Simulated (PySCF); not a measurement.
Precursor series Zr OCH3-SH. Isolated molecules, 0 K electronic values unless said otherwise. One relaxed conformer stands for each flexible species; it need not be the lowest.

The HOMO–LUMO gap from two functionals at the same geometries (PBE-D3(BJ)/def2-SVP), both in PySCF: PBE-D3(BJ)/def2-TZVP and TPSSh-D3(BJ)/def2-TZVP. 

| species | PBE-D3(BJ)/def2-TZVP (eV) | TPSSh-D3(BJ)/def2-TZVP (eV) |
|---|---|---|
| 0 of 4 OCH3 replaced by SH ([Zr(OCH3)4]) | 5.48 | 6.63 |
| 1 of 4 OCH3 replaced by SH | 4.33 | 5.34 |
| 3 of 4 OCH3 replaced by SH ([Zr(OCH3)(SH)3]) | 3.65 | 4.58 |

Over these rows, drawn at random from the members with no instability flagged (it was tested for open shells, ions and some series alone), PBE minus TPSSh-D3(BJ): mean -1.03 eV, from -1.16 eV to -0.93 eV.
